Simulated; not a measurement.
Species: SiF (charge 0, doublet). 
Structure (B3LYP-D3(BJ)/def2-TZVP minimum search):
```xyz
2

Si     0.0000     0.0000    -0.6335
F      0.0000     0.0000     0.9854
```
Charge 0, spin multiplicity 2.

Basis-set convergence of Hartree-Fock and CCSD correlation energies (hartree) with the program. Valence correlation only, unless marked. Open shells are spin-unrestricted. Spin-orbit coupling is left out. No relativistic terms.

| basis | functions | E(HF) | E(corr, CCSD) |
|---|---|---|---|
| cc-pV(D+d)Z | 37 | -388.36434 | -0.26480 |
| cc-pV(T+d)Z | 69 | -388.41703 | -0.34075 |
| cc-pV(Q+d)Z | 119 | -388.43036 | -0.36752 |
| cc-pV(5+d)Z | 191 | -388.43329 | -0.37758 |

Extrapolating the two largest sets (X = 4 and 5) as X^-3: E(corr) = (125·(-0.37758) - 64·(-0.36752))/61 = -0.3881 Eh, an estimate of the basis-set limit. The largest set recovers 97.3 % of it, the smallest 68.2 %.
